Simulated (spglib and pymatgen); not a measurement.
Simulated powder pattern, Co Kα, λ = 1.79026 Å (kinematic, ideal powder, no thermal factors, no anomalous dispersion; the 14 strongest lines at most, above 1 %, up to 2θ = 90°):

```csv
2θ (°),I/Imax (%)
19.76,38
23.33,22
26.74,71
29.59,22
34.88,40
37.11,27
38.01,100
40.15,39
45.18,16
50.30,37
57.22,29
58.88,22
59.08,17
75.92,16
```

Pick the candidate that matches the pattern.
A. K2Sb4S7, C2/c (No. 15), a = 10.5021 Å, b = 8.0813 Å, c = 17.8128 Å, α = γ = 90.00°, β = 94.13°
B. CrSbO4, Cmmm (No. 65), a = 6.3972 Å, b = 6.5550 Å, c = 3.0834 Å, α = β = γ = 90.00°
C. LaCrSb3, Pbcm (No. 57), a = 13.3831 Å, b = 6.2189 Å, c = 6.3244 Å, α = β = γ = 90.00°
D. CrSbS3, Pnma (No. 62), a = 8.8558 Å, b = 3.6424 Å, c = 12.9092 Å, α = β = γ = 90.00°

D, CrSbS3, Pnma (No. 62), a = 8.8558 Å, b = 3.6424 Å, c = 12.9092 Å, α = β = γ = 90.00°

Other candidates: CrSbO4, DFT-relaxed, Materials Project mp-33857; K2Sb4S7, DFT-relaxed, Materials Project mp-27749; LaCrSb3, DFT-relaxed, Materials Project mp-19861.

Coordinates from mp-9130 of the Materials Project (computed, not measured). By spglib and pymatgen, symprec 0.01 Å.
